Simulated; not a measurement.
Quick settings and what they miss: Y3Au2 (P1, 10 atoms in the cell)

Self-consistent single point.

```
CELL_PARAMETERS angstrom
      8.13835     0.00000     0.00000
      0.00000     8.13835     0.00000
      0.00000     0.00000     3.80936
ATOMIC_POSITIONS crystal
  Y  0.49738 0.50272 0.99923
  Y  0.99835 0.00565 0.99212
  Y  0.66066 0.16122 0.48832
  Y  0.33887 0.84064 0.50123
  Y  0.84023 0.66056 0.50173
  Y  0.16569 0.33590 0.50271
  Au 0.13470 0.63079 0.00777
  Au 0.86547 0.36306 0.99992
  Au 0.36225 0.13569 0.00593
  Au 0.63640 0.86378 0.00104
```

Method of the run: PBEsol, PAW files made with PBE (plane waves).

Base settings: basis.ecutwfc = 420 eV; kpoints.mp_grid.grid = 3 3 5; hamiltonian.xc = pbesol; hamiltonian.pseudopotentials = {kind: paw} (the program's default PAW files); scf.occupations.method = cold; scf.occupations.width = 0.136 eV.

Tight run (finer mesh or higher cutoff; not a proven limit): basis.ecutwfc: 420 eV → 590 eV; kpoints.mp_grid.grid: 3 3 5 → 5 5 7; scf.convergence.dr2_threshold: default (1e-07 eV) → 1e-09 eV. It gave Fermi level (on the code's own zero) 13.05 eV; pressure -2.59 GPa; largest force (vector length) 0.263 eV/Å.

Quick runs, as changes from the base:
- A: the base itself
- B: basis.ecutwfc: 420 eV → 295 eV; kpoints.mp_grid.grid: 3 3 5 → 4 4 4; scf.occupations.method: cold → fermi_dirac; scf.occupations.width: 0.136 eV → 0.272 eV; kpoints.mp_grid.shift: default → 0.5 0.5 0.5; scf.convergence.dr2_threshold: default (1e-07 eV) → 0.0001 eV
- C: basis.ecutwfc: 420 eV → 335 eV; kpoints.mp_grid.grid: 3 3 5 → 2 2 2; scf.occupations.method: cold → fermi_dirac
- D: basis.ecutwfc: 420 eV → 250 eV; kpoints.mp_grid.grid: 3 3 5 → 1 1 1; hamiltonian.xc: pbesol → lda; scf.occupations.method: cold → gaussian; scf.occupations.width: 0.136 eV → 0.2 eV [LDA (PW92)]

Energies are extrapolated to zero smearing width, which holds to low order in the width alone.

Dashes: energy of D, another energy zero.

† marks runs with another functional, U, potentials or spin treatment: their distance from the tight run is not a convergence error alone.

The count of work is k-points × plane waves × bands × iterations; it is no time. 

Pressures in the table are the program's without its Pulay estimate, at a fixed set of plane waves; the tight run's value above holds the estimate.

The starting cell comes from a database of computed structures (which also holds hypothetical and non-ambient phases and stackings), without a prior relaxation at this level. Its atoms were displaced at random from the sites of space group no. 127.

```
run  energy less tight (meV/atom)  pressure less tight (GPa)  largest miss in a force vector (eV/Å)  count of work / tight
---  ----------------------------  -------------------------  -------------------------------------  ---------------------
A                             4.2                       0.04                                  0.024                   0.13
B                            40.6                      -2.91                                  0.050                  0.088
C                           -76.6                      -0.92                                  0.130                  0.034
D†                              –                     -24.95                                  1.226                 0.0029
```

Among the runs at the tight run's level, the energy misses run from 4.2 to 76.6 meV/atom.

Left out of this page: 2 runs of the series outside the window shown, repeating another row's setting, or not comparable.

Keys are those of the program.
